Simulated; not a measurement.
# NO on Rh(111): change of the work function, part 2 of 5

Wanted: Δφ(θ) for NO/Rh(111), starting from the fcc site.

Plane-wave DFT, PBE, built-in PAW (the session's first sound run).

So far, work function, upper face (eV): step 2 (the clean slab) 5.19.

## Step 3: Adsorbate added, k-mesh 5×5×1, coverage 0.111 ML

System of this step: NO/Rh(111). The cell holds 38 atoms: 36 Rh, 1 N and 1 O. Cell: a = 8.061 Å, b = 8.061 Å, c = 27.214 Å, α = 90.0°, β = 90.0°, γ = 60.0°. Vacuum lies along c.

The clean slab as it ended is repeated in the plane and the adsorbate is set on one face; the cell's size fixes the coverage, and the k-mesh shrinks with it to keep the sampling density about even. Adsorbate and upper layers relax, since the dipole depends on the height.

input.yaml reads:

```yaml
crystal:
  lattice:
    - [8.0610173054, -1.0e-10, 0.0]
    - [4.0305086528, 6.9810457668, 0.0]
    - [0.0, 0.0, 27.2137542976]
  atoms:
    - { symbol: Rh, position: [0.0, 0.0, 0.3307151193] }
    - { symbol: Rh, position: [0.1111111111, 0.1111111111, 0.4113335815] }
    - { symbol: Rh, position: [0.2222222222, 0.2222222222, 0.4918481555] }
    - { symbol: Rh, position: [0.0, 0.0, 0.5722923136] }
    - { symbol: Rh, position: [0.0, 0.3333333333, 0.3307151193] }
    - { symbol: Rh, position: [0.1111111111, 0.4444444444, 0.4113335815] }
    - { symbol: Rh, position: [0.2222222222, 0.5555555556, 0.4918481555] }
    - { symbol: Rh, position: [0.0, 0.3333333333, 0.5722923136] }
    - { symbol: Rh, position: [0.0, 0.6666666667, 0.3307151193] }
    - { symbol: Rh, position: [0.1111111111, 0.7777777778, 0.4113335815] }
    - { symbol: Rh, position: [0.2222222222, 0.8888888889, 0.4918481555] }
    - { symbol: Rh, position: [0.0, 0.6666666667, 0.5722923136] }
    - { symbol: Rh, position: [0.3333333333, 0.0, 0.3307151193] }
    - { symbol: Rh, position: [0.4444444444, 0.1111111111, 0.4113335815] }
    - { symbol: Rh, position: [0.5555555556, 0.2222222222, 0.4918481555] }
    - { symbol: Rh, position: [0.3333333333, 0.0, 0.5722923136] }
    - { symbol: Rh, position: [0.3333333333, 0.3333333333, 0.3307151193] }
    - { symbol: Rh, position: [0.4444444444, 0.4444444444, 0.4113335815] }
    - { symbol: Rh, position: [0.5555555556, 0.5555555556, 0.4918481555] }
    - { symbol: Rh, position: [0.3333333333, 0.3333333333, 0.5722923136] }
    - { symbol: Rh, position: [0.3333333333, 0.6666666667, 0.3307151193] }
    - { symbol: Rh, position: [0.4444444444, 0.7777777778, 0.4113335815] }
    - { symbol: Rh, position: [0.5555555556, 0.8888888889, 0.4918481555] }
    - { symbol: Rh, position: [0.3333333333, 0.6666666667, 0.5722923136] }
    - { symbol: Rh, position: [0.6666666667, 0.0, 0.3307151193] }
    - { symbol: Rh, position: [0.7777777778, 0.1111111111, 0.4113335815] }
    - { symbol: Rh, position: [0.8888888889, 0.2222222222, 0.4918481555] }
    - { symbol: Rh, position: [0.6666666667, 0.0, 0.5722923136] }
    - { symbol: Rh, position: [0.6666666667, 0.3333333333, 0.3307151193] }
    - { symbol: Rh, position: [0.7777777778, 0.4444444444, 0.4113335815] }
    - { symbol: Rh, position: [0.8888888889, 0.5555555556, 0.4918481555] }
    - { symbol: Rh, position: [0.6666666667, 0.3333333333, 0.5722923136] }
    - { symbol: Rh, position: [0.6666666667, 0.6666666667, 0.3307151193] }
    - { symbol: Rh, position: [0.7777777778, 0.7777777778, 0.4113335815] }
    - { symbol: Rh, position: [0.8888888889, 0.8888888889, 0.4918481555] }
    - { symbol: Rh, position: [0.6666666667, 0.6666666667, 0.5722923136] }
    - { symbol: "N", position: [0.1111111111, 0.1111111111, 0.6259244539] }
    - { symbol: O, position: [0.1111111111, 0.1111111111, 0.6692848807] }
kpoints:
  mp_grid: { grid: [5, 5, 1] }
hamiltonian:
  xc: pbe
scf:
  occupations: { method: fermi_dirac, width: 0.1 }
  convergence: { dr2_threshold: 1.0e-08 }
efield:
  axis: 3
  dipole_correction: true
  ramp_position: 0.97
  ramp_width: 0.06
relax:
  f_tol: 0.02
  max_steps: 60
  constraints:
    - { sites: [0, 1, 4, 5, 8, 9, 12, 13, 16, 17, 20, 21, 24, 25, 28, 29, 32, 33] }
output:
  bader: true
  write_potential: true
  write_density: true
  volumetric_format: npy
```

The run is started by

```sh
> dft run input.yaml --threads 4 --pin off --max-ram 12288MiB --backend cpu --events-out ev --progress --plain --runs-dir out
```

Numbers of over 12 decimals in the logs are rounded to 6 here.

Output:

```text
[...]
Crystal: 38 atoms, lattice volume = 1531.436 Å³
Basis set: ecut = 420 eV, 30025 PW (Γ), exchange–correlation on 108×108×384 points (8 copies of the dense FFT grid, shifted against one another)
Bands: 374, of which v1, the nominal top of the filled ones, is band 312 counted from 1 (311 counted from 0)
Symmetry: 6 space group operations
[...]
k-points: 5 of 25 (time reversal used)
[...]
SCF iter   1: F=—  HF=-231440.779071 eV  |F-HF|=—  |Δ(HF+E_count)|=         —  Δρ=8.77e-3  dr2=1.39e1  ethr=1.77e-3  p=-0.018 e·Å  D=-2.08e-3 V/Å  ΔV_dip=0.06 eV  dr2_dipole=4.52e0  V_vac-E_F(+/−)=5.11/5.05 eV  ⟨swp⟩=7.2  Hψ=7975  notcnv=0  defer=40
[...]
SCF iter  11: F=-231440.664814 eV  HF=-231440.664814 eV  |F-HF|=5.85e-8  |Δ(HF+E_count)|=   6.70e-8  Δρ=3.01e-7  dr2=1.88e-9  ethr=1.61e-12  p=-0.065 e·Å  D=-7.67e-3 V/Å  ΔV_dip=0.21 eV  dr2_dipole=5.95e-14  V_vac-E_F(+/−)=5.38/5.17 eV  ⟨swp⟩=8.6  Hψ=11941  notcnv=0
SCF 1 converged in 11 iterations: F = -231440.664814 eV  dr2 = 1.88e-9
[...]
relax step   1: F+E_penalty+E_count = -231440.66481399 eV  Δ(F+E_penalty+E_count) = +0.000e0 eV  max|allowed force component| = 2.081e0 eV/Å  Δτ_max = 0.0000 Å  (11 SCF iters, accepted)
[...]
SCF iter   1: F=—  HF=-231440.869370 eV  |F-HF|=—  |Δ(HF+E_count)|=         —  Δρ=5.82e-3  dr2=4.54e-1  ethr=5.72e-5  p=-0.065 e·Å  D=-7.67e-3 V/Å  ΔV_dip=0.21 eV  dr2_dipole=8.64e-2  V_vac-E_F(+/−)=5.38/5.17 eV  ⟨swp⟩=2.0  Hψ=7854  notcnv=0  defer=60
[...]
eigensolver tolerance schedule calibrated: the retry pair's looser diagonalisation under-reported the residual by θ = 0.21 (0.12/decade); ethr = c·dr2/N_el runs at the constant in force after the calibration composes with the one it found (an armed cap, an earlier calibration), c = 6.5e-2
[...]
SCF iter   2: F=—  HF=-231440.851703 eV  |F-HF|=—  |Δ(HF+E_count)|=   1.77e-2  Δρ=2.87e-3  dr2=1.03e-1  ethr=4.75e-5  p=-0.092 e·Å  D=-1.09e-2 V/Å  ΔV_dip=0.30 eV  dr2_dipole=6.90e-3  V_vac-E_F(+/−)=5.47/5.17 eV  ⟨swp⟩=2.0  Hψ=3468  notcnv=0  defer=60
[...]
SCF iter  10: F=-231440.835542 eV  HF=-231440.835542 eV  |F-HF|=9.10e-8  |Δ(HF+E_count)|=   3.44e-7  Δρ=4.95e-7  dr2=5.55e-9  ethr=1.05e-12  p=-0.090 e·Å  D=-1.06e-2 V/Å  ΔV_dip=0.29 eV  dr2_dipole=3.25e-14  V_vac-E_F(+/−)=5.46/5.17 eV  ⟨swp⟩=9.4  Hψ=12708  notcnv=0
SCF 2 converged in 10 iterations: F = -231440.835542 eV  dr2 = 5.55e-9
[...]
relax step   2: F+E_penalty+E_count = -231440.83554221 eV  Δ(F+E_penalty+E_count) = -1.707e-1 eV  max|allowed force component| = 1.445e0 eV/Å  Δτ_max = 0.1073 Å  (10 SCF iters, accepted)
SCF iter   1: F=—  HF=-231440.899916 eV  |F-HF|=—  |Δ(HF+E_count)|=         —  Δρ=5.58e-3  dr2=2.63e-1  ethr=3.58e-4  p=-0.090 e·Å  D=-1.06e-2 V/Å  ΔV_dip=0.29 eV  dr2_dipole=4.35e-3  V_vac-E_F(+/−)=5.46/5.17 eV  ⟨swp⟩=4.8  Hψ=4967  notcnv=0  defer=69
[...]
SCF iter  10: F=-231440.873952 eV  HF=-231440.873951 eV  |F-HF|=7.15e-8  |Δ(HF+E_count)|=   2.43e-7  Δρ=3.83e-7  dr2=2.71e-9  ethr=1.61e-12  p=-0.110 e·Å  D=-1.30e-2 V/Å  ΔV_dip=0.35 eV  dr2_dipole=5.83e-11  V_vac-E_F(+/−)=5.52/5.17 eV  ⟨swp⟩=9.0  Hψ=12135  notcnv=0
SCF 3 converged in 10 iterations: F = -231440.873952 eV  dr2 = 2.71e-9
relax step   3: F+E_penalty+E_count = -231440.87395152 eV  Δ(F+E_penalty+E_count) = -3.841e-2 eV  max|allowed force component| = 5.585e-1 eV/Å  Δτ_max = 0.1067 Å  (10 SCF iters, accepted)
[...]
relax step   4: F+E_penalty+E_count = -231440.87931864 eV  Δ(F+E_penalty+E_count) = -5.367e-3 eV  max|allowed force component| = 4.994e-1 eV/Å  Δτ_max = 0.0249 Å  (8 SCF iters, accepted)
SCF iter   1: F=—  HF=-231440.878317 eV  |F-HF|=—  |Δ(HF+E_count)|=         —  Δρ=3.21e-4  dr2=2.33e-3  ethr=1.01e-6  p=-0.121 e·Å  D=-1.43e-2 V/Å  ΔV_dip=0.39 eV  dr2_dipole=5.08e-4  V_vac-E_F(+/−)=5.56/5.17 eV  ⟨swp⟩=5.8  Hψ=4469  notcnv=0  defer=78
[...]
SCF iter   8: F=-231440.881502 eV  HF=-231440.881502 eV  |F-HF|=5.29e-8  |Δ(HF+E_count)|=   6.47e-8  Δρ=2.58e-7  dr2=1.76e-9  ethr=1.61e-12  p=-0.113 e·Å  D=-1.34e-2 V/Å  ΔV_dip=0.36 eV  dr2_dipole=1.32e-11  V_vac-E_F(+/−)=5.53/5.17 eV  ⟨swp⟩=9.0  Hψ=12325  notcnv=0
SCF 5 converged in 8 iterations: F = -231440.881502 eV  dr2 = 1.76e-9
relax step   5: F+E_penalty+E_count = -231440.88150240 eV  Δ(F+E_penalty+E_count) = -2.184e-3 eV  max|allowed force component| = 1.214e-2 eV/Å  Δτ_max = 0.0040 Å  (8 SCF iters, accepted)
NSCF: frozen V_eff on 5 k-points
[...]
SCF converged after 8 iterations
Free energy (F): -231440.881502 eV
[...]
Internal energy: -231438.920638 eV  (E = F + TS)
E sigma→0 (E₀):  -231439.901070 eV
Entropy (-TS):   -1.960864 eV (-51.602 meV/atom)
Fermi energy:    3.758570 eV
Dipole field:    D = -0.013406 V/Å  (p = -0.113457 e·Å, saw-weighted, corrected)
Work function:   Φ+ = 5.5345 eV   Φ− = 5.1696 eV
[...]
--- Forces (eV/Å), atoms counted from 1 ---
  atom   1  Rh     0.02510228     0.01449281     0.02506836
  atom   2  Rh     0.00000000    -0.00000000     0.00811981
  atom   3  Rh    -0.00130066    -0.00075094     0.00107143
  atom   4  Rh    -0.00178406    -0.00103003     0.00016761
  atom   5  Rh    -0.00000000    -0.02898562     0.02506836
  atom   6  Rh    -0.04736196    -0.00783848     0.02503699
  atom   7  Rh    -0.00008362     0.00004828     0.00199001
  atom   8  Rh     0.00000000     0.00206005     0.00016761
  atom   9  Rh     0.01712236    -0.00988560     0.10101833
  atom  10  Rh    -0.01689266     0.04493590     0.02503699
  atom  11  Rh     0.00000000     0.00150188     0.00107143
  atom  12  Rh     0.00148167    -0.00085545     0.00114091
  atom  13  Rh    -0.02510228     0.01449281     0.02506836
  atom  14  Rh    -0.03046930    -0.03709742     0.02503699
  atom  15  Rh    -0.00000000    -0.00009655     0.00199001
  atom  16  Rh     0.00178406    -0.00103003     0.00016761
  atom  17  Rh     0.01319099     0.00761582    -0.01559010
  atom  18  Rh    -0.00000000     0.00000000    -0.02617724
  atom  19  Rh     0.00008362     0.00004828     0.00199001
  atom  20  Rh    -0.00018597    -0.00010737    -0.00123098
  atom  21  Rh    -0.00000000    -0.01523164    -0.01559010
  atom  22  Rh     0.01689266     0.04493590     0.02503699
  atom  23  Rh     0.00156410    -0.00090304    -0.00445893
  atom  24  Rh     0.00000000     0.00021474    -0.00123098
  atom  25  Rh     0.00000000     0.01977120     0.10101833
  atom  26  Rh     0.03046930    -0.03709742     0.02503699
  atom  27  Rh     0.00130066    -0.00075094     0.00107143
  atom  28  Rh     0.00000000     0.00171089     0.00114091
  atom  29  Rh    -0.01319099     0.00761582    -0.01559010
  atom  30  Rh     0.04736196    -0.00783848     0.02503699
  atom  31  Rh     0.00000000     0.00180607    -0.00445893
  atom  32  Rh     0.00018597    -0.00010737    -0.00123098
  atom  33  Rh    -0.01712236    -0.00988560     0.10101833
  atom  34  Rh    -0.00000000    -0.00000000    -0.45871109
  atom  35  Rh    -0.00156410    -0.00090304    -0.00445893
  atom  36  Rh    -0.00148167    -0.00085545     0.00114091
  atom  37  N      0.00000000     0.00000000     0.01115085
  atom  38  O      0.00000000    -0.00000000    -0.01213935
  max |Σ_I F_I| component: 5.15e-6 eV/Å
--- Band table (eV; the first three rows and the last of 5) ---
  k-point 0: bands = [... 308 lower, 3.6451, 3.6564, 3.6996, 3.6996, 3.7333, 3.7333, 3.7523, 3.7528, ... 58 higher]
  k-point 1: bands = [... 308 lower, 3.6394, 3.6947, 3.7028, 3.7366, 3.7659, 3.8261, 3.8357, 3.8635, ... 58 higher]
  k-point 2: bands = [... 308 lower, 3.6465, 3.7089, 3.7326, 3.8098, 3.8708, 3.9001, 3.9129, 3.9149, ... 58 higher]
  k-point 4: bands = [... 308 lower, 3.6888, 3.7567, 3.7869, 3.8235, 3.8313, 3.8440, 3.9114, 3.9673, ... 58 higher]
--- Relaxed structure (5 steps of the walk, 5 accepted, 0 SCFs on fresh bases) ---
  F+E_penalty+E_count = -231440.88150240 eV   max|allowed force component| = 1.214e-2 eV/Å
  atoms:
    - { symbol: Rh, position: [1.1111098030925777e-11, 1.1111098030925779e-11, 0.330715] }
    - { symbol: Rh, position: [0.111111, 0.111111, 0.411334] }
    - { symbol: Rh, position: [0.221820, 0.221820, 0.491850] }
    - { symbol: Rh, position: [-0.00109127, -0.00109127, 0.576248] }
    - { symbol: Rh, position: [1.1111084274872951e-11, 0.333333, 0.330715] }
    - { symbol: Rh, position: [0.111111, 0.444444, 0.411334] }
    - { symbol: Rh, position: [0.221380, 0.555977, 0.491584] }
    - { symbol: Rh, position: [-0.00109127, 0.335516, 0.576248] }
    - { symbol: Rh, position: [-2.2222335083199596e-11, 0.666667, 0.330715] }
    - { symbol: Rh, position: [0.111111, 0.777778, 0.411334] }
    - { symbol: Rh, position: [0.221820, 0.889692, 0.491850] }
    - { symbol: Rh, position: [0.000341652, 0.666496, 0.571935] }
    - { symbol: Rh, position: [0.333333, 1.1111098030925777e-11, 0.330715] }
    - { symbol: Rh, position: [0.444444, 0.111111, 0.411334] }
    - { symbol: Rh, position: [0.555977, 0.221380, 0.491584] }
    - { symbol: Rh, position: [0.335516, -0.00109127, 0.576248] }
    - { symbol: Rh, position: [0.333333, 0.333333, 0.330715] }
    - { symbol: Rh, position: [0.444444, 0.444444, 0.411334] }
    - { symbol: Rh, position: [0.555977, 0.555977, 0.491584] }
    - { symbol: Rh, position: [0.335891, 0.335891, 0.572055] }
    - { symbol: Rh, position: [0.333333, 0.666667, 0.330715] }
    - { symbol: Rh, position: [0.444444, 0.777778, 0.411334] }
    - { symbol: Rh, position: [0.555379, 0.888977, 0.491885] }
    - { symbol: Rh, position: [0.335891, 0.661551, 0.572055] }
    - { symbol: Rh, position: [0.666667, -2.222223806041993e-11, 0.330715] }
    - { symbol: Rh, position: [0.777778, 0.111111, 0.411334] }
    - { symbol: Rh, position: [0.889692, 0.221820, 0.491850] }
    - { symbol: Rh, position: [0.666496, 0.000341652, 0.571935] }
    - { symbol: Rh, position: [0.666667, 0.333333, 0.330715] }
    - { symbol: Rh, position: [0.777778, 0.444444, 0.411334] }
    - { symbol: Rh, position: [0.888977, 0.555379, 0.491885] }
    - { symbol: Rh, position: [0.661551, 0.335891, 0.572055] }
    - { symbol: Rh, position: [0.666667, 0.666667, 0.330715] }
    - { symbol: Rh, position: [0.777778, 0.777778, 0.411334] }
    - { symbol: Rh, position: [0.888977, 0.888977, 0.491885] }
    - { symbol: Rh, position: [0.666496, 0.666496, 0.571935] }
    - { symbol: N, position: [0.111111, 0.111111, 0.624268] }
    - { symbol: O, position: [0.111111, 0.111111, 0.668583] }
--- Bader charges: 38 sites ---
  site symbol  charge [e]  shift [e]
     0     Rh     -0.0465     0.0001
     1     Rh      0.0468     0.0001
     2     Rh      0.0414     0.0000
     3     Rh      0.1140     0.0006
     4     Rh     -0.0464     0.0001
     5     Rh      0.0484     0.0001
     6     Rh      0.0465     0.0001
     7     Rh      0.1140     0.0006
     8     Rh     -0.0442     0.0001
     9     Rh      0.0484     0.0001
    10     Rh      0.0414     0.0000
    11     Rh     -0.0471     0.0001
    12     Rh     -0.0465     0.0001
    13     Rh      0.0484     0.0001
    14     Rh      0.0466     0.0001
    15     Rh      0.1140     0.0006
    16     Rh     -0.0476     0.0001
    17     Rh      0.0456     0.0001
    18     Rh      0.0466     0.0001
    19     Rh     -0.0290     0.0001
    20     Rh     -0.0476     0.0001
    21     Rh      0.0484     0.0001
    22     Rh      0.0189     0.0001
    23     Rh     -0.0291     0.0001
    24     Rh     -0.0442     0.0001
    25     Rh      0.0484     0.0001
    26     Rh      0.0414     0.0000
    27     Rh     -0.0471     0.0001
    28     Rh     -0.0476     0.0001
    29     Rh      0.0484     0.0001
    30     Rh      0.0189     0.0001
    31     Rh     -0.0290     0.0001
    32     Rh     -0.0442     0.0001
    33     Rh      0.0568     0.0001
    34     Rh      0.0189     0.0001
    35     Rh     -0.0471     0.0001
    36      N     -0.0882     0.0017
    37      O     -0.3710     0.0002
  estimated error of the sums over rays = 4.9e-4 e
```

Run time: 7 min. Hardware: 4 threads of Intel Xeon Gold 6455B (Sapphire Rapids), shared host; peak memory 9.1 GiB; 27 min of CPU time.

This run has no spin polarisation although its electron count is odd.

The steps of the relaxation:

```
step  energy less that of the first step (eV)  largest force component (eV/Å)
   1                                   0.0000                          2.0806
   2                                  -0.1707                          1.4446
   3                                  -0.2091                          0.5585
   4                                  -0.2145                          0.4994
   5                                  -0.2167                          0.0121
```

Forces are held to the 6 operations that the run works with; a distortion that breaks them can't arise in this run.

The atoms that moved most (Å):

```
atom      dx      dy      dz  length
 Rh4  -0.013  -0.008   0.108   0.109
 Rh8   0.000   0.015   0.108   0.109
Rh16   0.013  -0.008   0.108   0.109
 N37   0.000   0.000  -0.045   0.045
Rh32  -0.031   0.018  -0.006   0.036
Rh24   0.000  -0.036  -0.006   0.036
Rh20   0.031   0.018  -0.006   0.036
 O38   0.000   0.000  -0.019   0.019
```

Final coordinates:

```cif
data_structure
_symmetry_space_group_name_H-M 'P 1'
_symmetry_Int_Tables_number 1
_cell_length_a 8.0610
_cell_length_b 8.0610
_cell_length_c 27.2138
_cell_angle_alpha 90.000
_cell_angle_beta 90.000
_cell_angle_gamma 60.000
_cell_volume 1531.44
loop_
_atom_site_label
_atom_site_type_symbol
_atom_site_fract_x
_atom_site_fract_y
_atom_site_fract_z
_atom_site_occupancy
Rh1 Rh 0.00000 0.00000 0.33072 1
Rh2 Rh 0.11111 0.11111 0.41133 1
Rh3 Rh 0.22182 0.22182 0.49185 1
Rh4 Rh 0.99891 0.99891 0.57625 1
Rh5 Rh 0.00000 0.33333 0.33072 1
Rh6 Rh 0.11111 0.44444 0.41133 1
Rh7 Rh 0.22138 0.55598 0.49158 1
Rh8 Rh 0.99891 0.33552 0.57625 1
Rh9 Rh 0.00000 0.66667 0.33072 1
Rh10 Rh 0.11111 0.77778 0.41133 1
Rh11 Rh 0.22182 0.88969 0.49185 1
Rh12 Rh 0.00034 0.66650 0.57194 1
Rh13 Rh 0.33333 0.00000 0.33072 1
Rh14 Rh 0.44444 0.11111 0.41133 1
Rh15 Rh 0.55598 0.22138 0.49158 1
Rh16 Rh 0.33552 0.99891 0.57625 1
Rh17 Rh 0.33333 0.33333 0.33072 1
Rh18 Rh 0.44444 0.44444 0.41133 1
Rh19 Rh 0.55598 0.55598 0.49158 1
Rh20 Rh 0.33589 0.33589 0.57205 1
Rh21 Rh 0.33333 0.66667 0.33072 1
Rh22 Rh 0.44444 0.77778 0.41133 1
Rh23 Rh 0.55538 0.88898 0.49188 1
Rh24 Rh 0.33589 0.66155 0.57205 1
Rh25 Rh 0.66667 0.00000 0.33072 1
Rh26 Rh 0.77778 0.11111 0.41133 1
Rh27 Rh 0.88969 0.22182 0.49185 1
Rh28 Rh 0.66650 0.00034 0.57194 1
Rh29 Rh 0.66667 0.33333 0.33072 1
Rh30 Rh 0.77778 0.44444 0.41133 1
Rh31 Rh 0.88898 0.55538 0.49188 1
Rh32 Rh 0.66155 0.33589 0.57205 1
Rh33 Rh 0.66667 0.66667 0.33072 1
Rh34 Rh 0.77778 0.77778 0.41133 1
Rh35 Rh 0.88898 0.88898 0.49188 1
Rh36 Rh 0.66650 0.66650 0.57194 1
N37 N 0.11111 0.11111 0.62427 1
O38 O 0.11111 0.11111 0.66858 1
```

This step gave:

```yaml
energy_at_zero_smearing: -231439.9011 eV
work_function_upper_face: 5.534 eV
work_function_lower_face: 5.170 eV
dipole_along_the_normal: -0.1135 e·Å
step_between_the_vacuum_levels: 0.3648 eV
```

Running mean over 2.194 Å of the planar mean; the ramp of the sawtooth is left out. Table of electron's electrostatic potential energy less the Fermi level by z:

z (Å), electron's electrostatic potential energy less the Fermi level (eV) and a bar from the least value:
```
        4        5.2 #############################
        5        5.2 #############################
        6        5.1 #############################
        7        4.2 ############################
        8       -5.6 ############
        9      -12.7 #
       10      -13.1 
       11      -13.2 
       12      -13.3 
       13      -13.3 
       14      -12.9 #
       15      -12.8 #
       16      -12.1 ##
       17       -1.1 ###################
       18        4.0 ############################
       19        5.0 #############################
       20        5.5 ##############################
       21        5.5 ##############################
       22        5.5 ##############################
       23        5.5 ##############################
       24        5.5 ##############################
```

The relaxation took 5 steps and lowered the energy by 0.22 eV; the largest force on the free atoms ends at 0.012 eV/Å.

The covered face has 5.53 eV, +0.35 eV against the clean one; the bare back face has moved by -0.02 eV, a measure of how thin the slab is.

(Part 2 of 5 ends here.)

[Logs are printed without paths, hosts, clocks, repeated set-up lines and the standing remarks that a program may print on its own settings, such as how far it seeks lower states.]

[Hosts, paths, dates, database ids (printed as entryN), source tags and the programs' standing remarks are cut or masked in the printed files.]

[Maps of the electrostatic potential energy from the program leave out the sawtooth potential of an applied field or a dipole correction, so their vacuum need not be flat; planar profiles and work functions include it.]
